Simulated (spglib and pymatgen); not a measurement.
```cif
data_CdCl3Cs
_chemical_formula_sum 'Cs1 Cd1 Cl3'
_space_group_name_H-M_alt 'Pm-3m'
_space_group_IT_number 221
_space_group_name_Hall '-P 4 2 3'
_cell_length_a 5.26440
_cell_length_b 5.26440
_cell_length_c 5.26440
_cell_angle_alpha 90.000
_cell_angle_beta 90.000
_cell_angle_gamma 90.000
loop_
_atom_site_label
_atom_site_type_symbol
_atom_site_symmetry_multiplicity
_atom_site_Wyckoff_symbol
_atom_site_fract_x
_atom_site_fract_y
_atom_site_fract_z
_atom_site_occupancy
Cs1 Cs 1 a 0.00000 0.00000 0.00000 1
Cd1 Cd 1 b 0.50000 0.50000 0.50000 1
Cl1 Cl 3 c 0.00000 0.50000 0.50000 1
```

Problem. Treat the ions as point charges Cs +1, Cd +2, Cl -1: what are the Madelung potentials and the lattice sum per formula unit?

Solution. Ewald energy -33.86 eV per CsCdCl3 (-3267 kJ/mol). Potentials: Cs (1a) -7.37 V, Cd (1b) -16.93 V, Cl (3c) 8.83 V (zero of potential: the cell average). This is the point-charge term alone, without repulsion, polarisation or covalency.

Structure: Materials Project mp-568544, relaxed with DFT. Worked out with spglib and pymatgen to 0.01 Å.
